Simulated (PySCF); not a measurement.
Gas-phase reaction: SiF₃NH₂ + SiHF + HF → NF₃ + 2 SiH₂F

Method: PySCF energies plus ideal-gas RRHO corrections (1 bar). † marks an energy on the PBE0/def2-TZVP geometry and frequencies; other levels use their own. MP2 freezes the core. 6-31G* has spherical d functions here. Open shells (unrestricted): SiH₂F (multiplicity 2); the rest are closed-shell singlets. B3LYP is the form with VWN-RPA correlation. SiF₃NH₂, SiHF, SiH₂F: computed as isolated molecules; such fragments, hydroxides, amides, oligomers or adducts are transient or little studied in the gas. MP2 isn't extrapolated to the basis-set limit.

| level | ΔH°(298 K), kJ |
|---|---|
| B3LYP/6-31G* | … |
| B3LYP/def2-TZVP† | 1162 |
| M06-2X/def2-TZVP† | … |
| MP2/def2-SVP† | 1187 |
| MP2/def2-TZVPP† | 1264 |
| PBE0/def2-QZVP† | … |
| r2SCAN/def2-TZVP† | … |
| ωB97M-V/def2-TZVP† | 1208 |

What belongs in the gaps?


- B3LYP/6-31G*, ΔH°(298 K), kJ: 1068
- M06-2X/def2-TZVP†, ΔH°(298 K), kJ: 1222
- PBE0/def2-QZVP†, ΔH°(298 K), kJ: 1158
- r2SCAN/def2-TZVP†, ΔH°(298 K), kJ: 1126
